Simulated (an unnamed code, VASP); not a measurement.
**Cross-check of HfTa2 (HfTa2 in the C11b ordering) between VASP and the unnamed code**

Aim: how closely do two programs agree when they are given the same cell, functional and k mesh? The cell is generated by rule, not measured, and may not be a known phase. The cell is taken from a series of runs on this material, whose earlier steps may have relaxed, scaled, displaced or heated it; both programs get it as it stands.

Method: plane waves, with VASP 6.6.1 beside it; PBEsol, in the unnamed code.

The structure was built from a prototype and need not be the compound's stable phase.

## Step 1: Set-up

It takes space group I4/mmm (No. 139, tetragonal). Conventional cell: a = 3.342 Å, b = 3.342 Å, c = 10.154 Å, α = 90.00°, β = 90.00°, γ = 90.00°. Nearest to Hf lie 10 Ta at 2.99 to 3.25 Å and 4 Hf at 3.34 Å. Ta has 4 Ta at 2.76 Å and 5 Hf at 2.99 to 3.25 Å nearest. Farther neighbours are not listed.

Structure file:

```cif
data_structure
_symmetry_space_group_name_H-M 'P 1'
_symmetry_Int_Tables_number 1
_cell_length_a 3.3423
_cell_length_b 3.3423
_cell_length_c 5.5999
_cell_angle_alpha 72.637
_cell_angle_beta 72.637
_cell_angle_gamma 90.000
_cell_volume 56.71
loop_
_atom_site_label
_atom_site_type_symbol
_atom_site_fract_x
_atom_site_fract_y
_atom_site_fract_z
_atom_site_occupancy
Hf1 Hf 0.00000 0.00000 0.00000 1
Ta2 Ta 0.68010 0.68010 0.63980 1
Ta3 Ta 0.31990 0.31990 0.36020 1
```

## Step 2: VASP: zone-centre phonons, PBEsol

Second derivatives magnify differences that forces hide, and they need a tight electronic threshold.

Lines of VASP's logs that name or quote its potential files are left out.

INCAR reads:

```
SYSTEM = HfTa2
PREC = Accurate
ENCUT = 500
EDIFF = 1E-08
NELM = 120
ISMEAR = 1
SIGMA = 0.2
LREAL = .FALSE.
ALGO = Normal
GGA = PS
NBANDS = 22
LASPH = .TRUE.
LORBIT = 11
LWAVE = .FALSE.
LCHARG = .FALSE.
ISIF = 2
IBRION = 8
GGA_COMPAT = .FALSE.
KPAR = 2
```

POSCAR reads:

```
HfTa2
1.0
    3.3423403619      0.0000000000      0.0000000000
    0.0000000000      3.3423403619      0.0000000000
    1.6711701809      1.6711701809      5.0767900835
Hf Ta
1 2
Direct
    0.0000000000      0.0000000000      0.0000000000
    0.6800983924      0.6800983924      0.6398032152
    0.3199016076      0.3199016076      0.3601967848
```

KPOINTS reads:

```
Automatic mesh
0
Gamma
6 6 6
0 0 0
```

Potentials, in the order of the species: Hf_pv and Ta_pv (PBE family, release 64).

The run is started by

```console
mpirun -np 2 vasp_std
```

Numbers of over 12 decimals in the logs are rounded to 6 here.

Log:

```text
[banner, memory and clock lines left out]
running    2 mpi-ranks, on    1 nodes
 distrk:  each k-point on    1 cores,    2 groups
 distr:  one band on    1 cores,    1 groups

 POSCAR found type information on POSCAR HfTa
 POSCAR found :  2 types and       3 ions
|                                                                             |
|               ----> ADVICE to this user running VASP <----                  |
|                                                                             |
|     You enforced a specific xc type in the INCAR file but a different       |
|     [... a line on the potential file left out ...]
|     I HOPE YOU KNOW WHAT YOU ARE DOING!                                     |
|                                                                             |

 LDA part: xc-table for (Slater+PW92), standard interpolation
 POSCAR, INCAR and KPOINTS ok, starting setup
 FFT: planning ... GRIDC
 FFT: planning ... GRID_SOFT
 FFT: planning ... GRID
 WAVECAR not read
 entering main loop
       N       E                     dE             d eps       ncg     rms          rms(c)
DAV:   1     0.225526893478E+03    0.22553E+03   -0.17434E+04  1320   0.143E+03
DAV:   2    -0.280668372972E+02   -0.25359E+03   -0.24548E+03  1506   0.391E+02
DAV:   3    -0.365675409344E+02   -0.85007E+01   -0.80999E+01  1754   0.612E+01
DAV:   4    -0.367123411641E+02   -0.14480E+00   -0.14392E+00  1596   0.770E+00
DAV:   5    -0.367160884198E+02   -0.37473E-02   -0.37452E-02  1684   0.974E-01    0.547E+01
DAV:   6    -0.356674514376E+02    0.10486E+01   -0.12649E+00  1550   0.813E+00    0.336E+01
DAV:   7    -0.354218150836E+02    0.24564E+00   -0.18727E+00  1504   0.978E+00    0.356E+00
DAV:   8    -0.353525804208E+02    0.69235E-01   -0.31084E-01  1758   0.330E+00    0.314E+00
DAV:   9    -0.353440795181E+02    0.85009E-02   -0.51416E-02  1616   0.149E+00    0.416E-01
DAV:  10    -0.353437088045E+02    0.37071E-03   -0.31798E-03  1588   0.389E-01    0.617E-02
DAV:  11    -0.353437224296E+02   -0.13625E-04   -0.16404E-04  1646   0.668E-02    0.468E-02
DAV:  12    -0.353437219827E+02    0.44681E-06   -0.58572E-06  1716   0.163E-02    0.322E-02
DAV:  13    -0.353437206253E+02    0.13575E-05   -0.10400E-06  1666   0.822E-03    0.305E-03
DAV:  14    -0.353437207916E+02   -0.16631E-06   -0.14123E-07  1786   0.236E-03    0.455E-03
DAV:  15    -0.353437207500E+02    0.41549E-07   -0.19460E-08  1236   0.103E-03    0.922E-04
DAV:  16    -0.353437207204E+02    0.29659E-07   -0.32017E-09   954   0.383E-04    0.143E-04
DAV:  17    -0.353437207215E+02   -0.11460E-08   -0.62872E-10   828   0.195E-04
   1 F= -.35343721E+02 E0= -.35344077E+02  d E =0.106770E-02
 Linear response reoptimize wavefunctions to high precision
DAV:   1    -0.353437207217E+02   -0.22283E-09   -0.98319E-11   894   0.693E-05
DAV:   2    -0.353437207218E+02   -0.33651E-10   -0.28065E-11   786   0.313E-05
 Linear response DOF=           4
 Linear response progress:
  Degree of freedom:   1/  4
       N       E                     dE             d eps       ncg     rms          rms(c)
RMM:   1    -0.211984431881E+00   -0.21198E+00    0.45375E+00  2233   0.983E+00
RMM:   2    -0.217243889456E+00   -0.52595E-02   -0.43984E-02  3080   0.967E-01    0.544E-01
RMM:   3    -0.216907843172E+00    0.33605E-03   -0.58948E-03  3686   0.235E-01    0.148E-01
RMM:   4    -0.216698214623E+00    0.20963E-03   -0.80482E-04  4318   0.790E-02    0.179E-01
RMM:   5    -0.216340485933E+00    0.35773E-03   -0.92227E-05  4006   0.376E-02    0.222E-02
RMM:   6    -0.216224975342E+00    0.11551E-03   -0.28903E-05  4427   0.154E-02    0.330E-02
RMM:   7    -0.216217872921E+00    0.71024E-05    0.18343E-05  3962   0.574E-03    0.167E-03
RMM:   8    -0.216219131297E+00   -0.12584E-05   -0.52536E-06  4474   0.250E-03    0.257E-03
RMM:   9    -0.216219761619E+00   -0.63032E-06   -0.92991E-06  4247   0.103E-03    0.147E-03
RMM:  10    -0.216220612120E+00   -0.85050E-06   -0.48301E-06  4342   0.646E-04    0.999E-05
RMM:  11    -0.216220529549E+00    0.82571E-07   -0.17216E-06  4214   0.351E-04    0.181E-04
RMM:  12    -0.216220705080E+00   -0.17553E-06   -0.13115E-06  4196   0.192E-04    0.127E-04
RMM:  13    -0.216220706119E+00   -0.10389E-08   -0.54825E-07  4379   0.107E-04    0.949E-06
RMM:  14    -0.216220719337E+00   -0.13218E-07   -0.49970E-07  4259   0.651E-05    0.483E-05
RMM:  15    -0.216220730133E+00   -0.10797E-07   -0.39011E-07  4205   0.421E-05    0.361E-05
RMM:  16    -0.216220733140E+00   -0.30062E-08   -0.15721E-07  3929   0.295E-05    0.129E-05
RMM:  17    -0.216220743391E+00   -0.10251E-07   -0.16831E-07  3931   0.225E-05    0.186E-06
RMM:  18    -0.216220743916E+00   -0.52583E-09   -0.61898E-08  2756   0.173E-05    0.154E-06
 first order change of Fermi-energy   0.18025E-03
 force on displaced ion       1 direction 1 :  -6.236   0.000   0.000
 Linear response progress:
  Degree of freedom:   2/  4
       N       E                     dE             d eps       ncg     rms          rms(c)
RMM:   1    -0.235925953998E+00   -0.23593E+00    0.49016E+00  1884   0.101E+01
RMM:   2    -0.244275307542E+00   -0.83494E-02   -0.47635E-02  1998   0.102E+00    0.726E-01
RMM:   3    -0.243515363765E+00    0.75994E-03   -0.11764E-02  2327   0.397E-01    0.216E-01
RMM:   4    -0.242732219991E+00    0.78314E-03   -0.22138E-03  2333   0.203E-01    0.229E-01
RMM:   5    -0.242618234624E+00    0.11399E-03   -0.19567E-04  2705   0.556E-02    0.193E-01
RMM:   6    -0.242253603256E+00    0.36463E-03   -0.56740E-05  2578   0.354E-02    0.337E-02
RMM:   7    -0.242222076298E+00    0.31527E-04   -0.95638E-06  2526   0.161E-02    0.308E-02
RMM:   8    -0.242237988933E+00   -0.15913E-04    0.34382E-06  2525   0.921E-03    0.317E-03
RMM:   9    -0.242233881976E+00    0.41070E-05    0.23407E-05  2481   0.423E-03    0.273E-03
RMM:  10    -0.242231812058E+00    0.20699E-05    0.18897E-05  2676   0.153E-03    0.174E-03
RMM:  11    -0.242230826857E+00    0.98520E-06    0.87156E-06  2817   0.603E-04    0.106E-03
RMM:  12    -0.242230126070E+00    0.70079E-06    0.52824E-06  2525   0.456E-04    0.118E-04
RMM:  14    -0.242229946185E+00    0.54130E-07    0.14865E-06  2687   0.996E-05    0.371E-05
RMM:  15    -0.242229954112E+00   -0.79267E-08    0.88742E-07  2858   0.549E-05    0.624E-06
RMM:  16    -0.242229942514E+00    0.11597E-07    0.49118E-07  2667   0.363E-05    0.362E-06
RMM:  17    -0.242229919039E+00    0.23476E-07    0.30446E-07  2658   0.283E-05    0.244E-06
RMM:  18    -0.242229929360E+00   -0.10321E-07    0.15419E-07  2390   0.207E-05    0.266E-06
RMM:  19    -0.242229927340E+00    0.20198E-08    0.10653E-07  1953   0.162E-05    0.326E-06
RMM:  20    -0.242229927379E+00   -0.39315E-10    0.54931E-08  1636   0.138E-05    0.323E-06
 first order change of Fermi-energy  -0.26504E-03
 force on displaced ion       1 direction 3 :   0.000   0.000  -8.339
 Linear response progress:
  Degree of freedom:   3/  4
       N       E                     dE             d eps       ncg     rms          rms(c)
RMM:   1    -0.139949294627E+00   -0.13995E+00    0.13138E+01  3057   0.233E+01
RMM:   2    -0.174903683174E+00   -0.34954E-01   -0.39341E-02  4690   0.138E+00    0.141E-01
RMM:   3    -0.174460127608E+00    0.44356E-03   -0.69609E-03  5268   0.340E-01    0.981E-02
RMM:   4    -0.174182122633E+00    0.27800E-03   -0.87968E-04  6182   0.127E-01    0.484E-02
RMM:   5    -0.174015589513E+00    0.16653E-03   -0.91559E-05  5976   0.347E-02    0.115E-02
RMM:   6    -0.173950851359E+00    0.64738E-04   -0.18052E-05  6177   0.120E-02    0.322E-03
RMM:   7    -0.173935849718E+00    0.15002E-04   -0.30728E-06  6183   0.501E-03    0.945E-04
RMM:   8    -0.173935155866E+00    0.69385E-06    0.24142E-07  6222   0.240E-03    0.629E-04
RMM:   9    -0.173936486470E+00   -0.13306E-05   -0.76744E-07  5908   0.144E-03    0.417E-04
RMM:  10    -0.173938334490E+00   -0.18480E-05    0.40171E-07  5998   0.937E-04    0.566E-05
RMM:  11    -0.173938160757E+00    0.17373E-06   -0.63335E-09  5751   0.586E-04    0.606E-05
RMM:  12    -0.173938231920E+00   -0.71163E-07   -0.65349E-09  6263   0.385E-04    0.351E-05
RMM:  13    -0.173938277355E+00   -0.45436E-07   -0.38228E-08  6060   0.266E-04    0.291E-05
RMM:  14    -0.173938323851E+00   -0.46496E-07    0.15974E-08  5746   0.201E-04    0.184E-05
RMM:  15    -0.173938406289E+00   -0.82438E-07   -0.25214E-08  6077   0.154E-04    0.200E-05
RMM:  16    -0.173938353216E+00    0.53074E-07   -0.57010E-09  5527   0.111E-04    0.874E-06
RMM:  17    -0.173938356340E+00   -0.31242E-08   -0.21538E-09  5563   0.778E-05    0.104E-05
 first order change of Fermi-energy  -0.76439E-04
 force on displaced ion       2 direction 1 :  -8.687  -0.000   0.003
 Linear response progress:
  Degree of freedom:   4/  4
       N       E                     dE             d eps       ncg     rms          rms(c)
RMM:   1    -0.168663469289E+00   -0.16866E+00    0.13036E+01  1390   0.233E+01
RMM:   2    -0.205942941260E+00   -0.37279E-01   -0.41707E-02  2103   0.140E+00    0.496E-01
RMM:   3    -0.205121177829E+00    0.82176E-03   -0.75091E-03  2348   0.385E-01    0.282E-01
RMM:   4    -0.204345428252E+00    0.77575E-03   -0.15609E-03  2366   0.179E-01    0.159E-01
RMM:   5    -0.203985589625E+00    0.35984E-03   -0.25598E-04  2488   0.910E-02    0.289E-02
RMM:   6    -0.203947753789E+00    0.37836E-04   -0.63513E-05  2504   0.305E-02    0.154E-02
RMM:   7    -0.203914608232E+00    0.33146E-04   -0.13951E-05  2495   0.149E-02    0.903E-03
RMM:   8    -0.203894867211E+00    0.19741E-04   -0.37957E-06  2558   0.764E-03    0.298E-03
RMM:   9    -0.203891978899E+00    0.28883E-05   -0.22517E-06  2424   0.332E-03    0.158E-03
RMM:  10    -0.203891690638E+00    0.28826E-06   -0.18675E-06  2608   0.166E-03    0.195E-04
RMM:  11    -0.203891948721E+00   -0.25808E-06   -0.94302E-07  2664   0.873E-04    0.146E-04
RMM:  12    -0.203892321171E+00   -0.37245E-06   -0.33929E-07  2581   0.518E-04    0.396E-05
RMM:  13    -0.203892331294E+00   -0.10123E-07   -0.17514E-07  2692   0.333E-04    0.252E-05
RMM:  14    -0.203892374845E+00   -0.43551E-07   -0.18324E-07  2631   0.225E-04    0.270E-05
RMM:  15    -0.203892441097E+00   -0.66252E-07   -0.19379E-07  2604   0.160E-04    0.144E-05
RMM:  16    -0.203892488485E+00   -0.47388E-07   -0.13722E-07  2677   0.113E-04    0.110E-05
RMM:  17    -0.203892545545E+00   -0.57060E-07   -0.10829E-07  2650   0.842E-05    0.467E-06
RMM:  18    -0.203892528032E+00    0.17512E-07   -0.79817E-08  2406   0.595E-05    0.969E-06
RMM:  19    -0.203892532808E+00   -0.47751E-08   -0.47414E-08  2314   0.434E-05    0.109E-05
 first order change of Fermi-energy  -0.55997E+00
 force on displaced ion       2 direction 3 :   0.000   0.000  -9.450
 Linear response finished
```

From OUTCAR (step 2):

```text
ion  position               nearest neighbor table
   1  0.000  0.000  0.000-   2 2.99   3 2.99   2 2.99   2 2.99   3 2.99   3 2.99   2 2.99   3 2.99
                             3 3.25   2 3.25
   2  0.680  0.680  0.640-   3 2.76   3 2.76   3 2.76   3 2.76   1 2.99   1 2.99   1 2.99   1 2.99
                             1 3.25
   3  0.320  0.320  0.360-   2 2.76   2 2.76   2 2.76   2 2.76   1 2.99   1 2.99   1 2.99   1 2.99
                             1 3.25

  LATTYP: Found a body centered tetragonal cell.
 ALAT       =     3.3423403619
 C/A-ratio  =     3.0378654079

 Subroutine GETGRP returns: Found 16 space group operations
 (whereof 16 operations were pure point group operations)

The static configuration has the point symmetry D_4h.

 Found     30 irreducible k-points:

   k-points           NKPTS =     30   k-points in BZ     NKDIM =     30   number of bands    NBANDS=     22

   dimension x,y,z NGX =    24 NGY =   24 NGZ =   42
   dimension x,y,z NGXF=    48 NGYF=   48 NGZF=   84

   ENCUT  =  500.0 eV  36.75 Ry    6.06 a.u.   6.09  6.09 10.21*2*pi/ulx,y,z

   NELECT =      32.0000    total number of electrons

 k-points in reciprocal lattice and weights: Automatic mesh
   0.00000000  0.00000000  0.00000000       0.005
   0.16666667  0.00000000  0.00000000       0.037
   0.33333333  0.00000000 -0.00000000       0.037
   0.50000000  0.00000000  0.00000000       0.019
   0.16666667  0.16666667  0.00000000       0.037
   0.33333333  0.16666667  0.00000000       0.074
   0.50000000  0.16666667  0.00000000       0.074
  -0.33333333  0.16666667  0.00000000       0.074
  -0.16666667  0.16666667  0.00000000       0.019
[...]
-0.16666667 -0.16666667  0.33333333       0.019
   0.00000000  0.00000000  0.50000000       0.005

 average (electrostatic) potential at core
       1 -36.0479       2 -36.3610       3 -36.3610

  Total        0.2609347      0.2609347     -0.2781958      0.0000000      0.0000000      0.0000000
  in kB        7.3714329      7.3714329     -7.8590588      0.0000000      0.0000000      0.0000000
  external PRESSURE =       2.2946024 kB  Pullay stress =       0.0000000 kB

  energy-cutoff  :      500.00
  volume of cell :       56.71
      direct lattice vectors                 reciprocal lattice vectors
     3.342340362  0.000000000  0.000000000     0.299191552  0.000000000 -0.098487428
     0.000000000  3.342340362  0.000000000     0.000000000  0.299191552 -0.098487428
     1.671170181  1.671170181  5.076790083     0.000000000  0.000000000  0.196974857

 POSITION                                       TOTAL-FORCE (eV/Angst)
 -----------------------------------------------------------------------------------
      0.00000      0.00000      0.00000         0.000000      0.000000     -0.000000
      3.34234      3.34234      3.24815         0.000000      0.000000     -0.075961
      1.67117      1.67117      1.82864        -0.000000     -0.000000      0.075961
 -----------------------------------------------------------------------------------
    total drift:                                0.000000     -0.000000      0.000000

 Eigenvectors and eigenvalues of the dynamical matrix
 ----------------------------------------------------

   1 f  =    4.462704 THz    28.039997 2PiTHz  148.859787 cm-1    18.456253 meV
             X         Y         Z           dx          dy          dz
      0.000000  0.000000  0.000000     0.000000   -0.000000   -0.000000
      3.342340  3.342340  3.248147    -0.000000   -0.000000    0.707107
      1.671170  1.671170  1.828643     0.000000    0.000000   -0.707107

   2 f  =    4.387482 THz    27.567364 2PiTHz  146.350652 cm-1    18.145160 meV
             X         Y         Z           dx          dy          dz
      0.000000  0.000000  0.000000    -0.000000   -0.000000    0.000000
      3.342340  3.342340  3.248147     0.170616    0.686214    0.000000
      1.671170  1.671170  1.828643    -0.170616   -0.686214   -0.000000

   3 f  =    4.387482 THz    27.567364 2PiTHz  146.350652 cm-1    18.145160 meV
             X         Y         Z           dx          dy          dz
      0.000000  0.000000  0.000000     0.000000    0.000000    0.000000
      3.342340  3.342340  3.248147    -0.686214    0.170616   -0.000000
      1.671170  1.671170  1.828643     0.686214   -0.170616    0.000000

   4 f  =    4.126852 THz    25.929777 2PiTHz  137.656973 cm-1    17.067282 meV
             X         Y         Z           dx          dy          dz
      0.000000  0.000000  0.000000     0.000000    0.000000   -0.818790
      3.342340  3.342340  3.248147    -0.000000   -0.000000    0.405945
      1.671170  1.671170  1.828643    -0.000000   -0.000000    0.405945

   5 f  =    3.571231 THz    22.438703 2PiTHz  119.123427 cm-1    14.769416 meV
             X         Y         Z           dx          dy          dz
      0.000000  0.000000  0.000000    -0.514140   -0.636491   -0.000000
      3.342340  3.342340  3.248147     0.255456    0.316247    0.000000
      1.671170  1.671170  1.828643     0.255456    0.316247    0.000000

   6 f  =    3.571231 THz    22.438703 2PiTHz  119.123427 cm-1    14.769416 meV
             X         Y         Z           dx          dy          dz
      0.000000  0.000000  0.000000     0.636491   -0.514140    0.000000
      3.342340  3.342340  3.248147    -0.316247    0.255456   -0.000000
      1.671170  1.671170  1.828643    -0.316247    0.255456   -0.000000

   7 f/i=    0.000906 THz     0.005695 2PiTHz    0.030236 cm-1     0.003749 meV
             X         Y         Z           dx          dy          dz
      0.000000  0.000000  0.000000    -0.469969   -0.331163   -0.000000
      3.342340  3.342340  3.248147    -0.472939   -0.333256   -0.000000
      1.671170  1.671170  1.828643    -0.472939   -0.333256   -0.000000

   8 f/i=    0.000906 THz     0.005695 2PiTHz    0.030236 cm-1     0.003749 meV
             X         Y         Z           dx          dy          dz
      0.000000  0.000000  0.000000    -0.331163    0.469969   -0.000000
      3.342340  3.342340  3.248147    -0.333256    0.472939   -0.000000
      1.671170  1.671170  1.828643    -0.333256    0.472939   -0.000000

   9 f/i=    0.003151 THz     0.019801 2PiTHz    0.105119 cm-1     0.013033 meV
             X         Y         Z           dx          dy          dz
      0.000000  0.000000  0.000000     0.000000   -0.000000   -0.574093
      3.342340  3.342340  3.248147     0.000000   -0.000000   -0.578972
      1.671170  1.671170  1.828643     0.000000   -0.000000   -0.578972

 ELASTIC MODULI CONTR FROM IONIC RELAXATION (kBar)
 Direction    XX          YY          ZZ          XY          YZ          ZX
 --------------------------------------------------------------------------------
 XX        -150.5920   -150.5920    -87.7054     -0.0000      0.0000      0.0000
 YY        -150.5920   -150.5920    -87.7054     -0.0000      0.0000      0.0000
 ZZ         -87.7054    -87.7054    -51.0800     -0.0000      0.0000      0.0000
 XY          -0.0000     -0.0000     -0.0000     -0.0000      0.0000      0.0000
 YZ           0.0000      0.0000      0.0000      0.0000     -5.9530     -0.0000
 ZX           0.0000      0.0000      0.0000      0.0000     -0.0000    -11.3045
 --------------------------------------------------------------------------------
```

The k-mesh is coarse for a metal. Harder data sets than Hf_pv exist (the GW ones), and pressures, volumes and forces can shift noticeably with them.

(Part 1 of 2 ends here.)

[Lines on the potential files, build, host, timing and source positions are cut from VASP's logs without a mark.]

[Logs are printed without paths, hosts, clocks, repeated set-up lines and the standing remarks that a program may print on its own settings, such as how far it seeks lower states.]

[Hosts, paths, dates, database ids (printed as entryN), source tags and the programs' standing remarks are cut or masked in the printed files.]

[VASP runs that did not converge can be left out without a line of their own.]
